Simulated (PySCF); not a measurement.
Gas-phase reaction: 3 C2H2 (acetylene) = 2 C + C4H6 (butadiene)

Computed with PySCF and rigid-rotor harmonic-oscillator thermochemistry at 1 bar. 'Table' is the NASA 1993 thermochemical table (part measured, part estimated). † marks an energy on the PBE0/def2-TZVP geometry and frequencies; other levels use their own. MP2 freezes the core. 6-31G* has spherical d functions here. Open shells (unrestricted): C (multiplicity 3, electronic degeneracy 9); the rest are closed-shell singlets. Spin-orbit splitting is ignored; it lowers the true energy and changes the entropy of C. B3LYP is the form with VWN-RPA correlation. MP2 isn't extrapolated to the basis-set limit; its ΔH°(298 K) is 848.4 kJ in def2-SVP and 882.9 kJ in def2-TZVPP. The harmonic model lacks anharmonicity and excited electronic states, which grow with temperature; levels with a mode under 35 cm⁻¹ are left out. Internal rotation in C4H6 (butadiene) is treated as a harmonic vibration of one conformer, which makes the entropy rough.

| level | ΔH°(298 K), kJ | minus table | ΔG°(1200 K), kJ |
|---|---|---|---|
| table | 858.8 | - | 868.9 |
| B3LYP/6-31G* | 780.6 | -78.2 | 802.8 |
| HF/6-31G* | 457.7 | -401.1 | 464.1 |
| MP2/def2-SVP† | 848.4 | -10.4 | 862.4 |
| PBE0/def2-QZVP† | 825.0 | -33.8 | 839.0 |
| PBE0/def2-TZVP | 820.6 | -38.2 | 834.6 |
| r2SCAN/def2-TZVP† | 814.4 | -44.4 | 828.4 |
